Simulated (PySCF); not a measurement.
Gas-phase reaction: InCl3.NH3 + InH2Cl + 3 InCl2 ⇌ 5 InHCl2 + N

Method: PySCF energies plus ideal-gas RRHO corrections (1 bar). † marks an energy on the PBE0/def2-TZVP geometry and frequencies. CCSD(T) freezes the core. Open shells (unrestricted): InCl2 (multiplicity 2), N (multiplicity 4); the rest are closed-shell singlets. In: scalar-relativistic def2 core potential, no spin-orbit coupling. Adducts (InCl3.NH3) have no counterpoise correction, and HF, PBE, BLYP, B3LYP and PBE0 lack dispersion. InCl3.NH3, InH2Cl, InCl2, InHCl2: computed as isolated molecules; such fragments, hydroxides, amides, oligomers or adducts are transient or little studied in the gas. CCSD(T) isn't extrapolated to the basis-set limit.

ωB97M-V/def2-TZVP† gives ΔH°(298 K) = 415 kJ.

### Question
What do CCSD(T)/def2-SVP†, M06-2X/def2-TZVP†, LDA/def2-TZVP† give?

### Answer
CCSD(T)/def2-SVP†: 376 kJ; M06-2X/def2-TZVP†: 465 kJ; LDA/def2-TZVP†: 538 kJ. For scale, ΔH°(298 K) is 415 kJ at this level, 402 kJ at ωB97X-V/def2-TZVP†, and runs from 231 to 538 kJ over the 16 levels computed.
